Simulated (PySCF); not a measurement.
Gas-phase reaction: 3 H + 2 BCl ⇌ BHCl₂ + BH₂

Energies from PySCF, thermal terms from the rigid-rotor harmonic-oscillator model, ideal gas at 1 bar. † marks an energy on the PBE0/def2-TZVP geometry and frequencies; other levels use their own. Open shells (unrestricted): H (multiplicity 2), BH₂ (multiplicity 2); the rest are closed-shell singlets. B3LYP is the form with VWN-RPA correlation.

PBE/def2-SVP gives ΔH°(298 K) = -951 kJ.

Task: What do HF/def2-TZVP†, B3LYP/def2-TZVP†, PBE/def2-TZVP† give?

Result: HF/def2-TZVP†: -838 kJ; B3LYP/def2-TZVP†: -971 kJ; PBE/def2-TZVP†: -943 kJ. For scale, ΔH°(298 K) is -951 kJ at this level, -940 kJ at ωB97M-V/def2-TZVP†, and runs from -1122 to -838 kJ over the 20 levels computed († marks an energy on the PBE0/def2-TZVP geometry).
